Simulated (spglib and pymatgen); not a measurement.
This cell was written in a non-standard basis with a shifted origin.

```yaml
crystal:
  lattice:
    - [0.00000, 0.00000, 12.50234]
    - [4.27713, 2.46941, 4.16745]
    - [4.27713, 7.40822, 0.00000]
  atoms:
    - { symbol: C, position: [0.67528, 0.67590, 0.08756] }
    - { symbol: C, position: [0.17528, 0.17590, 0.58756] }
    - { symbol: C, position: [0.67528, 0.67590, 0.58756] }
    - { symbol: Fe, position: [0.89188, 0.02610, 0.80416] }
    - { symbol: Fe, position: [0.17528, 0.67590, 0.08756] }
    - { symbol: Fe, position: [0.45868, 0.32570, 0.37096] }
    - { symbol: Fe, position: [0.52031, 0.68377, 0.57969] }
    - { symbol: Fe, position: [0.67528, 0.17590, 0.58756] }
    - { symbol: Fe, position: [0.27144, 0.17590, 0.08756] }
    - { symbol: Fe, position: [0.02818, 0.16016, 0.59543] }
    - { symbol: Fe, position: [0.32238, 0.19164, 0.57969] }
    - { symbol: Fe, position: [0.52031, 0.68377, 0.08756] }
    - { symbol: Fe, position: [0.89188, 0.02610, 0.52076] }
    - { symbol: Fe, position: [0.83025, 0.66803, 0.08756] }
    - { symbol: Fe, position: [0.45868, 0.32570, 0.65436] }
    - { symbol: Fe, position: [0.83025, 0.66803, 0.59543] }
    - { symbol: Fe, position: [0.07912, 0.17590, 0.08756] }
    - { symbol: Fe, position: [0.17528, 0.67590, 0.58756] }
    - { symbol: Fe, position: [0.17528, 0.17590, 0.80416] }
    - { symbol: Fe, position: [0.17528, 0.17590, 0.37096] }
    - { symbol: Lu, position: [0.51744, 0.17590, 0.08756] }
    - { symbol: Lu, position: [0.83312, 0.17590, 0.08756] }
```

### Question
Determine the space group and list the independent atoms.

### Answer
Trigonal, point group -3m, Pearson symbol hR22; the primitive cell holds 22 atoms. Sites, in one of the equivalent choices of origin:

Space group R-3m, hexagonal axes (No. 166); a = b = 8.554 Å, c = 12.502 Å, α = β = 90.00°, γ = 120.00°

```
atom  site  symmetry       x       y       z
----  ----  --------  ------  ------  ------
Lu      6c        3m  0.0000  0.0000  0.3422
Fe      6c        3m  0.0000  0.0000  0.0962
Fe     18f        .2  0.0000  0.2834  0.0000
Fe     18h        .m  0.5026  0.0052  0.1523
Fe      9d      .2/m  0.5000  0.5000  0.5000
C       9e      .2/m  0.0000  0.5000  0.0000
```

Coordinates from mp-974000 of the Materials Project (computed, not measured). (spglib and pymatgen; tolerance 0.01 Å.)
